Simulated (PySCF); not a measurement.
Gas-phase reaction: 5 F + 3 SiCl2 → 2 SiCl3F + SiF3

Method: PySCF energies plus ideal-gas RRHO corrections (1 bar). † marks an energy on the PBE0/def2-TZVP geometry and frequencies; other levels use their own. CCSD(T) freezes the core. 6-31G* has spherical d functions here. Open shells (unrestricted): F (multiplicity 2), SiF3 (multiplicity 2); the rest are closed-shell singlets. Spin-orbit splitting is ignored; it lowers the true energy and changes the entropy of F. B3LYP is the form with VWN-RPA correlation. CCSD(T) isn't extrapolated to the basis-set limit.

| level | ΔH°(298 K), kJ |
|---|---|
| B3LYP/6-31G* | -2526 |
| BLYP/def2-TZVP† | -2552 |
| CCSD(T)/def2-TZVPP† | [?] |
| HF/6-31G* | [?] |
| HF/def2-TZVP† | -2085 |
| M06-2X/def2-TZVP† | -2666 |
| PBE/def2-SVP | [?] |
| PBE/def2-TZVP† | -2652 |
| PBE0/def2-SVP† | -2510 |
| r2SCAN/def2-TZVP† | -2701 |
| LDA/def2-TZVP† | [?] |

Question: What belongs in the gaps?

Answer: 
- CCSD(T)/def2-TZVPP†, ΔH°(298 K), kJ: -2611
- HF/6-31G*, ΔH°(298 K), kJ: -1991
- PBE/def2-SVP, ΔH°(298 K), kJ: -2605
- LDA/def2-TZVP†, ΔH°(298 K), kJ: -3064
